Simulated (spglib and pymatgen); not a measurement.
## Na2CO3 in C2/m

Space group C2/m (No. 12); a = 8.785 Å, b = 5.264 Å, c = 5.922 Å, α = γ = 90.00°, β = 103.20°

| atom | site | symmetry | x | y | z |
|---|---|---|---|---|---|
| Na | 4i | m | 0.3309 | 0.0000 | 0.2592 |
| Na | 2a | 2/m | 0.0000 | 0.0000 | 0.0000 |
| Na | 2c | 2/m | 0.5000 | 0.5000 | 0.5000 |
| C | 4i | m | 0.1640 | 0.5000 | 0.2493 |
| O | 4i | m | 0.2882 | 0.5000 | 0.1674 |
| O | 8j | 1 | 0.1015 | 0.2881 | 0.2918 |

Question: Decompose the zone-centre vibrations into irreducible representations and say which are IR or Raman active.

Answer: Point group 2/m, 12 atoms in the primitive cell, 36 modes. Γ = 9Ag + 6Bg + 8Au + 13Bu. Acoustic: Au + 2Bu. IR active: 7Au + 11Bu. Raman active: 9Ag + 6Bg. Silent: none. (Labels as in phonopy's character tables, standard setting.)

Question: State what symmetry allows for the dielectric, piezoelectric and elastic tensors.

Answer: 
| Quantity | Result |
|---|---|
| Point group | 2/m |
| Centre of inversion | yes |
| Chiral (Sohncke) group | no |
| Spontaneous polarisation | forbidden |
| Dielectric tensor | 4 independent; non-zero ε11, ε22, ε33, ε13 |
| Piezoelectric tensor | all zero |
| Elastic tensor | 13 independent; non-zero C11, C12, C13, C15, C22, C23, C25, C33, C35, C44, C46, C55, C66 |

(Cartesian frame: b along y, a along x; Voigt indices.)

Structure: Materials Project mp-3070, relaxed with DFT. (spglib and pymatgen; tolerance 0.01 Å.)
